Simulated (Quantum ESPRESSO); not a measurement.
```xyz
10
Lattice="0.0000 5.5393 5.5393 5.5393 0.0000 5.5393 5.5393 5.5393 0.0000" Properties=species:S:1:pos:R:3 pbc="T T T"
Rb     8.3089     8.3089     8.3089
Rb     2.7696     2.7696     2.7696
Rb     5.5393     5.5393     5.5393
Sc     0.0000     0.0000     0.0000
Cl     2.4830     5.5393     5.5393
Cl     8.5955     5.5393     5.5393
Cl     5.5393     2.4830     5.5393
Cl     5.5393     8.5955     5.5393
Cl     5.5393     5.5393     2.4830
Cl     5.5393     5.5393     8.5955
```
The geometry is a computed Materials Project entry, not a measured one. It is Rb3ScCl6 in Fm-3m; whether this form has been observed was not checked. Stability against distortions was not tested. The run has no spin polarisation.

A lattice sum over point charges, one formal value an element (Rb +1, Sc +3, Cl -1), with no Sternheimer factor, costs far less than a self-consistent run. Taken along the main axis of each site's self-consistent tensor, it gives:

```tsv
site	V along that axis, point charges (a.u.)
Cl (atoms 5, 6, 7, 8, 9, 10)	0.050
```

How do the values of a PBE PAW density (pw.x of a modified build of Quantum ESPRESSO, JTH datasets) with the all-electron reconstruction of Petrilli and co-workers compare?


```json
[
 {"site": "Cl", "Vzz, PAW (a.u.)": "0.431", "PAW over point charges": "8.7"}
]
```
  Cores are frozen. Against all-electron runs on small test molecules, this scheme's |Vzz| missed by −3 to −9 % on Cl.
